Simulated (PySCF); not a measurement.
Computed IR spectrum (relative IR intensity) of a molecule C4H4OSi. Geometry: TPSSh-D3(BJ)/def2-SVP. One conformer was computed; it need not be the lowest. All values below come from TPSSh-D3(BJ)/def2-SVP (PySCF). Frequencies are harmonic and unscaled.

Lines under 2 % of the strongest are left out, and lines within 2 cm⁻¹ are merged.

```
ν (cm⁻¹)  relative intensity
--------  ------------------
138                      4.3
222                      6.0
249                       16
358                       22
386                       12
415                       18
595                       12
664                       36
728                       18
741                       17
791                       22
824                       79
886                      100
915                       11
2135                      32
2327                      29
3456                      25
3834                      28
```

**Question.** Which molecule gave these data?
A. C#CC1=CO[SiH2]1
B. C#C[SiH](O)C#C
C. C#C[Si@@H]1C=CO1
D. C#CC1=C[SiH2]O1

**Answer.** B, C#C[SiH](O)C#C
